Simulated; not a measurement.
# Bethe-Salpeter calculation for YPO4 (I4_1/amd)

Wanted: the optical gap of YPO4 (I4_1/amd), as against its quasiparticle gap.

Main program and level: unnamed code; G0W0 and the Bethe-Salpeter equation on r2SCAN, plane waves, PAW.

This is a report of a sequence of runs, with most program output left out.

The database entry behind the starting cell differs from later determinations by our own check (impure mineral, about 0.2 % long), so it need not match the best structure at ambient conditions.

## Step 1: Set-up

It takes space group I4_1/amd (No. 141, tetragonal). The conventional cell has a = 6.895 Å, b = 6.895 Å, c = 6.028 Å, α = 90.00°, β = 90.00°, γ = 90.00°. Y has 8 O at 2.31 to 2.38 Å nearest. Nearest to P lie 4 O at 1.54 Å. O has 1 P at 1.54 Å and 2 Y at 2.31 to 2.38 Å nearest. Farther neighbours and most contacts between anions are not listed.

The cell and positions come from the Crystallography Open Database and are kept as given unless a step says otherwise.

## Step 2: The shift of the conduction bands

Now the one-shot GW correction: screening in the RPA, then the self-energy of the levels asked for. This step takes PAW set soft_1 files.

This step: G0W0 on r2SCAN, plane waves, PAW; PAW set soft_1.

input.yaml

```yaml
crystal:
  lattice:
    - [-3.44735, 3.44735, 3.0138]
    - [3.44735, -3.44735, 3.0138]
    - [3.44735, 3.44735, -3.0138]
  atoms:
    - { symbol: "Y", position: [0.75, 0.25, 0.5] }
    - { symbol: "Y", position: [0.0, 0.0, 0.0] }
    - { symbol: P, position: [0.5, 0.5, 0.0] }
    - { symbol: P, position: [0.25, 0.75, 0.5] }
    - { symbol: O, position: [0.1661, 0.3408, 0.8253] }
    - { symbol: O, position: [0.0908, 0.7655, 0.6747] }
    - { symbol: O, position: [0.5155, 0.3408, 0.1747] }
    - { symbol: O, position: [0.0908, 0.4161, 0.3253] }
    - { symbol: O, position: [0.5839, 0.9092, 0.6747] }
    - { symbol: O, position: [0.6592, 0.8339, 0.1747] }
    - { symbol: O, position: [0.2345, 0.9092, 0.3253] }
    - { symbol: O, position: [0.6592, 0.4845, 0.8253] }
kpoints:
  mp_grid: { grid: [4, 4, 4] }
hamiltonian:
  xc: r2scan
  pseudopotentials: { kind: paw, paw: { folder: soft_1 } }
scf:
  occupations: { method: fixed }
gw:
  n_empty_bands: 597
  ecut_chi: 150
  qp_bands: [v4, c4]
  qp_kpoints: band_edges
  screening: { model: contour_deformation }
```

Launch:

```
$ dft run input.yaml --threads 24 --pin off --max-ram 110592MiB --backend cuda --events-out ev --progress --plain --runs-dir out --devices 1 --max-vram 157GiB
```

The job ended after 13 s (1 × NVIDIA GB200 with 24 threads of Arm Neoverse V2, shared host; peak memory 3.3 GiB).

Numbers from this step:

```yaml
bands_summed: 637
rpa_eps_infinity_on_this_mesh_eigenvalues: 2.805, 2.805, 3.136
plane_waves_in_the_screening_matrix: 603
q_points_in_the_mesh: 64
g0w0_gap_on_the_mesh: 8.849 eV
k_of_the_valence_top: 0, 0, 0
k_of_the_conduction_bottom: 0, 0, 0.25
starting_gap_on_the_mesh: 6.630 eV
z_at_the_valence_top: 0.7988
z_at_the_conduction_bottom: 0.8472
least_direct_g0w0_gap_on_the_computed_points: 8.908 eV
```

The gap on the mesh goes from 6.63 eV to 8.85 eV, a correction of +2.22 eV. Between the two edge states, bare exchange in place of the xc potential would open the gap by 10.88 eV, and correlation takes back 8.66 eV.

The least gap on the mesh changes by +2.219 eV and the levels at the start's least direct gap part by 2.252 eV; the latter is taken as a rigid shift (scissors) of the empty bands in the next step. The least direct G0W0 gap computed here is 8.908 eV, against 9.064 eV with the rigid shift.

## Step 3: The Bethe-Salpeter equation

Light makes an electron and a hole together. The Bethe-Salpeter equation adds their screened attraction and their exchange, in a window of bands around the gap. The screening is rebuilt for this mesh, statically, with 232 empty bands and 150 eV, which need not match the G0W0 run that gave the shift.

This step: Bethe-Salpeter equation with static RPA screening on r2SCAN, plane waves, PAW; PAW set soft_1.

Changes to input.yaml since step 2:

```diff
@@ -26,6 +26,14 @@
 gw:
-  n_empty_bands: 597
+  n_empty_bands: 232
   ecut_chi: 150
-  qp_bands: [v4, c4]
-  qp_kpoints: band_edges
-  screening: { model: contour_deformation }
+  qp_bands: [v1, c1]
+  qp_kpoints: []
+  bse:
+    transition_bands: [v17, c8]
+    qp_source: scissors
+    spin: both
+    broadening: 0.15
+    e_max: 15
+    de: 0.1
+    n_excitons: 12
+    scissors: 2.252
```

Wall time 7.3 s (1 × NVIDIA GB200 with 24 threads); peak memory 3.1 GiB; 59 s of CPU time.

This step gave:

```yaml
rpa_eps_infinity_on_this_mesh_eigenvalues: 2.802, 2.802, 3.132
lowest_singlet_exciton: 7.858 eV
binding_of_the_lowest_state_below_the_direct_gap: 1.206 eV
first_strong_exciton_over_a_fiftieth_of_the_strongest_listed: 7.995 eV
direct_gap_of_the_transition_levels: 9.064 eV
transitions_in_the_window: 8800
lowest_triplet_exciton: 7.711 eV
triplet_binding: 1.353 eV
```

The binding is 1.8 times the screened Coulomb term of one mesh cell (0.67 eV), so it is not shown settled.

The lowest singlet stands at 7.858 eV, 1.206 eV under the least direct gap on its mesh.

Singlet. Exciton lines, with heights relative to the strongest:

```csv
position (eV),lines merged,label,"weight, relative"
7.858,1,binding 1.206 eV,0.0
7.918,2,binding 1.146 eV,0.0
7.995,2,binding 1.069 eV,100
8.044,1,binding 1.020 eV,0.0
8.065,1,binding 0.999 eV,0.0
8.120,1,binding 0.944 eV,32
8.136,2,binding 0.927 eV,0.0
8.161,2,binding 0.903 eV,0.1
```

Labels count from the least direct gap. A state built on deeper or higher bands can be bound though it lies near or above that gap.

The ε₂ has structure finer than the step of the table below, so its rows give means over 0.5 eV, whole bins alone (the curve runs from 0 to 15 eV). Peaks (eV: height): BSE xx=yy 8.00: 4.20, 9.40: 5.14; BSE zz 8.20: 4.18, 9.00: 6.82, 9.60: 3.95, 10.70: 3.93; no interaction, no local fields xx=yy 10.90: 3.35; no interaction, no local fields zz 11.00: 4.99, 11.90: 4.59.

Lorentzian half-width 0.15 eV; transition window only. Limits: finite bands, cutoff and mesh; no spin-orbit coupling; exciton not shown settled in the k mesh. Table of ε₂ by photon energy; means over each step:

```csv
photon energy (eV),BSE xx=yy,BSE zz,"no interaction, no local fields xx=yy","no interaction, no local fields zz"
0.5,0.00122,0.00171,7.1e-4,1.0e-3
1.0,0.00249,0.00349,0.00145,0.00201
1.5,0.00385,0.00540,0.00222,0.00308
2.0,0.00536,0.00751,0.00304,0.00423
2.5,0.00711,0.00994,0.00396,0.00550
3.0,0.00918,0.0128,0.00498,0.00692
3.5,0.0117,0.0164,0.00617,0.00855
4.0,0.0150,0.0208,0.00757,0.0105
4.5,0.0194,0.0268,0.00927,0.0128
5.0,0.0256,0.0350,0.0114,0.0156
5.5,0.0349,0.0471,0.0141,0.0193
6.0,0.0501,0.0662,0.0177,0.0241
6.5,0.0792,0.100,0.0227,0.0306
7.0,0.153,0.174,0.0300,0.0401
7.5,0.543,0.426,0.0418,0.0548
8.0,2.66,2.52,0.0638,0.0807
8.5,1.33,3.90,0.120,0.138
9.0,2.45,5.30,0.459,0.389
9.5,4.13,3.52,1.32,1.67
10.0,2.39,2.79,1.52,2.02
10.5,1.73,3.51,2.03,2.77
11.0,1.80,2.44,3.09,4.73
11.5,1.52,1.83,2.92,3.96
12.0,0.960,1.65,2.51,4.30
12.5,0.579,0.819,2.09,2.99
13.0,0.342,0.468,2.05,2.75
13.5,0.291,0.261,1.46,2.20
14.0,0.215,0.321,0.776,1.13
14.5,0.145,0.239,0.430,0.501
```

## Step 4: The same with G0W0 levels in place of the rigid shift

Each level now takes its own G0W0 correction in place of one rigid shift; window or cutoffs may differ too, as the input shows.

Changes to input.yaml since step 3:

```diff
@@ -26,14 +26,13 @@
 gw:
-  n_empty_bands: 232
+  n_empty_bands: 427
   ecut_chi: 150
   qp_bands: [v1, c1]
-  qp_kpoints: []
+  screening: { model: contour_deformation }
   bse:
-    transition_bands: [v17, c8]
-    qp_source: scissors
+    transition_bands: [v6, c7]
+    qp_source: gw
     spin: both
     broadening: 0.15
-    e_max: 15
+    e_max: 13
     de: 0.1
     n_excitons: 12
-    scissors: 2.252
```

Run time: 13 s. Hardware: 1 × NVIDIA GB200 with 24 threads; peak memory 3.1 GiB.

This step gave:

* RPA ε∞ on this mesh (eigenvalues): 2.805, 2.805, 3.135
* lowest singlet exciton: 7.931 eV
* binding of the lowest state below the direct gap: 0.9520 eV
* first strong exciton (over a fiftieth of the strongest listed): 8.087 eV
* direct gap of the transition levels: 8.883 eV
* transitions in the window: 2760
* lowest triplet exciton: 7.831 eV
* triplet binding: 1.053 eV

The binding is 1.4 times the screened Coulomb term of one mesh cell (0.67 eV), so it is not shown settled.

The lowest singlet stands at 7.931 eV, 0.952 eV under the least direct gap on its mesh; the first exciton run gave 7.858 eV and 1.206 eV.

The ε₂ has structure finer than the step of the table below, so its rows give means over 0.5 eV, whole bins alone (the curve runs from 0 to 13 eV). Peaks (eV: height): BSE xx=yy 8.10: 3.00, 9.70: 2.88; BSE zz 8.30: 2.87, 9.20: 4.20; no interaction, no local fields xx=yy 11.00: 2.46; no interaction, no local fields zz 10.00: 1.98, 11.10: 3.76.

Lorentzian half-width 0.15 eV; transition window only. Limits: finite bands, cutoff and mesh; no spin-orbit coupling; exciton not shown settled in the k mesh. Table of ε₂ by photon energy; means over each step:

```csv
photon energy (eV),BSE xx=yy,BSE zz,"no interaction, no local fields xx=yy","no interaction, no local fields zz"
0.5,6.3e-4,9.0e-4,4.0e-4,5.6e-4
1.0,0.00128,0.00184,8.1e-4,0.00114
1.5,0.00198,0.00285,0.00124,0.00175
2.0,0.00276,0.00397,0.00171,0.00241
2.5,0.00367,0.00527,0.00223,0.00314
3.0,0.00476,0.00681,0.00283,0.00397
3.5,0.00612,0.00872,0.00352,0.00494
4.0,0.00788,0.0112,0.00436,0.00609
4.5,0.0103,0.0144,0.00540,0.00751
5.0,0.0136,0.0189,0.00672,0.00929
5.5,0.0188,0.0256,0.00845,0.0116
6.0,0.0273,0.0362,0.0108,0.0147
6.5,0.0436,0.0549,0.0142,0.0191
7.0,0.0837,0.0943,0.0194,0.0256
7.5,0.264,0.216,0.0280,0.0361
8.0,1.78,1.27,0.0450,0.0552
8.5,0.936,2.40,0.0920,0.0995
9.0,1.10,3.25,0.378,0.300
9.5,2.17,2.67,1.19,1.40
10.0,1.47,1.88,1.28,1.86
10.5,0.686,0.827,1.53,1.82
11.0,0.494,0.651,2.18,3.44
11.5,0.327,0.458,1.45,2.62
12.0,0.122,0.255,0.902,1.44
12.5,0.0415,0.0763,0.372,0.887
```

## Step 5: Independent particles on a finer sum, for the continuum

The independent-particle spectrum shows where the oscillator strength lies, before excitons and local fields.

This step: independent-particle optics on r2SCAN, plane waves, PAW; PAW set soft_1.

Changes to input.yaml since step 4:

```diff
@@ -19,3 +19,3 @@
 kpoints:
-  mp_grid: { grid: [4, 4, 4] }
+  mp_grid: { grid: [6, 6, 6] }
 hamiltonian:
@@ -25,14 +25,4 @@
   occupations: { method: fixed }
-gw:
-  n_empty_bands: 427
-  ecut_chi: 150
-  qp_bands: [v1, c1]
-  screening: { model: contour_deformation }
-  bse:
-    transition_bands: [v6, c7]
-    qp_source: gw
-    spin: both
-    broadening: 0.15
-    e_max: 13
-    de: 0.1
-    n_excitons: 12
+  n_extra_bands: 53
+output:
+  optics: { e_range: [0, 15], de: 0.05, sigma: 0.15, scissors: 2.252 }
```

Elapsed: 8 s, on 1 × NVIDIA GB200 with 24 threads; peak memory 3.2 GiB.

This step gave:

```
ε∞ without local fields (xx, yy, zz)                                   : 2.776, 2.776, 3.007
electrons in the f-sum (xx, yy, zz)                                    : 51.15, 51.15, 52.49
bands in the explicit sum (the static value is completed to all bands) : 93
```

The sum gives ε∞ = 2.78 and 3.01 without local fields.

The ε₂ has structure finer than the step of the table below, so its rows give means over 0.5 eV, whole bins alone (the curve runs from 0 to 15 eV). Peaks (eV: height): xx=yy 9.45: 1.84, 10.90: 3.76, 13.05: 3.93, 14.75: 3.11; zz 9.60: 2.56, 11.05: 5.96, 11.95: 6.39.

Independent particles, no local fields, Gaussian width 0.15 eV. Table of ε₂ by photon energy; means over each step:

```csv
photon energy (eV),xx=yy,zz
8.5,7.6e-5,0
9.0,0.285,0.0578
9.5,1.52,1.97
10.0,1.48,1.80
10.5,2.04,2.85
11.0,3.55,5.60
11.5,3.40,4.31
12.0,2.94,5.97
12.5,2.72,3.88
13.0,3.74,3.72
13.5,3.40,3.63
14.0,2.59,2.53
14.5,2.66,2.05
```

These values hold the rigid shift, lack local fields and rest on their own mesh, so they don't compare with the RPA value of the G0W0 run.

## Step 6: Outcome

| Item | Value |
| --- | --- |
| direct gap of the transition levels | 9.064 eV |
| lowest singlet exciton | 7.858 eV (not shown settled in the k mesh) |
| binding of the lowest state below the direct gap | 1.206 eV (not shown settled in the k mesh) |
| first strong exciton (over a fiftieth of the strongest listed) | 7.995 eV (not shown settled in the k mesh) |
| lowest triplet exciton | 7.711 eV (not shown settled in the k mesh) |
| BSE settings | 4×4×4 mesh, bands v17 to c8, scissors 2.252 eV, screening to 150 eV, broadening 0.15 eV |
| known limits | not at the basis limit; no spin-orbit coupling |

**Reading.** The lowest singlet lies at 7.858 eV, 1.206 eV below the direct gap of 9.064 eV; it is dark (under 2 % of the strongest listed), and the first strong state is at 7.995 eV. The lowest triplet lies 147 meV below the lowest singlet, which need not be its partner. Averaged over the axes and within the window, the tallest peak of ε₂ lies at 10.9 eV without the electron-hole interaction and at 9.4 eV with it (not always the same feature), and its height goes from 3.9 to 4.4; the share of the area under ε₂ that lies below the direct gap goes from 2 % (broadening alone) to 31 %. One cell of this mesh carries a screened Coulomb term of about 0.67 eV (Madelung constant of a cube times e² over ε∞ and the supercell's size, a rough estimate for this lattice), and the binding is 1.8 times that, so this mesh alone does not show it settled. With each level's own G0W0 energy (4×4×4 mesh, bands v6 to c7, G0W0 levels, screening to 150 eV, broadening 0.15 eV) the lowest singlet is at 7.931 eV, bound by 0.952 eV. Its direct gap lies −0.180 eV from the shifted one. A rigid shift treats all transitions alike. In the G0W0 table the openings from the upper filled bands to the empty bands at the same k run from +2.01 to +2.54 eV (median +2.35), where the shift is +2.25 eV, so peaks stand off by such differences. G0W0 puts its least direct gap at 8.908 eV, under the shifted one, so the order, energy and brightness of the lowest states come from the shift. Screening is static and electronic alone, with no phonons, and the spectrum holds only transitions inside the band window. The many-body steps are scalar-relativistic: spin-orbit coupling is not in them.

[Paths, hosts, dates, memory and timing lines, banners, echoed tables and standing remarks are left out of the program output.]

[Logs are printed without paths, hosts, clocks, repeated set-up lines and the standing remarks that a program may print on its own settings, such as how far it seeks lower states.]

[Runs of the session that timed out or met a known fault of the program may be left out.]

[Cells called generated may have been cut or substituted from an entry of the Crystallography Open Database or the Materials Project.]

[Hosts, paths, dates, database ids (printed as entryN), source tags and the programs' standing remarks are cut or masked in the printed files.]
